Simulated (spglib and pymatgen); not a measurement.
Space group P-62m (No. 189); a = b = 6.704 Å, c = 3.592 Å, α = β = 90.00°, γ = 120.00°

```csv
atom,site,symmetry,x,y,z
Sr,2d,-6..,0.3333,0.6667,0.5000
H,3f,m2m,0.0000,0.3210,0.0000
N,1b,-62m,0.0000,0.0000,0.5000
O,3g,m2m,0.1892,0.1892,0.5000
O,3f,m2m,0.0000,0.4666,0.0000
```

Problem. Which lines does a powder of this crystal give with Cu Kα radiation (λ = 1.54184 Å)?

Solution. Simulated powder pattern, Cu Kα, λ = 1.54184 Å (kinematic, ideal powder, no thermal factors, no anomalous dispersion; the 30 strongest lines at most, above 1 %, up to 2θ = 90°):

```csv
2θ (°),d (Å),I/Imax (%),hkl
15.26,5.806,32,(1 0 -1 0)
24.79,3.592,35,(0001)
26.59,3.352,74,(1 1 -2 0)
29.24,3.054,2.9,(1 0 -1 1)
30.80,2.903,2.0,(2 0 -2 0)
36.67,2.451,100,(1 1 -2 1)
39.93,2.258,28,(2 0 -2 1)
41.13,2.195,22,(2 1 -3 0)
46.95,1.935,16,(3 0 -3 0)
48.62,1.873,14,(2 1 -3 1)
50.85,1.796,11,(0002)
53.41,1.716,3.2,(1 0 -1 2)
53.81,1.704,23,(3 0 -3 1)
54.77,1.676,14,(2 2 -4 0)
57.21,1.610,5.8,(3 1 -4 0)
58.29,1.583,16,(1 1 -2 2)
61.00,1.519,9.4,(2 2 -4 1)
63.29,1.469,5.6,(3 1 -4 1)
67.38,1.390,8.8,(2 1 -3 2)
69.90,1.346,2.9,(4 0 -4 1)
70.73,1.332,2.7,(3 2 -5 0)
71.70,1.316,8.7,(3 0 -3 2)
74.96,1.267,9.8,(4 1 -5 0)
76.24,1.249,3.4,(3 2 -5 1)
77.98,1.225,9.5,(2 2 -4 2)
80.04,1.199,4.2,(3 1 -4 2)
80.36,1.195,20,(4 1 -5 1)
86.28,1.127,7.5,(1 1 -2 3)
87.25,1.117,2.5,(3 3 -6 0)
88.30,1.107,2.4,(2 0 -2 3)
```

Coordinates from mp-1095649 of the Materials Project (computed, not measured). (spglib and pymatgen; tolerance 0.01 Å.)
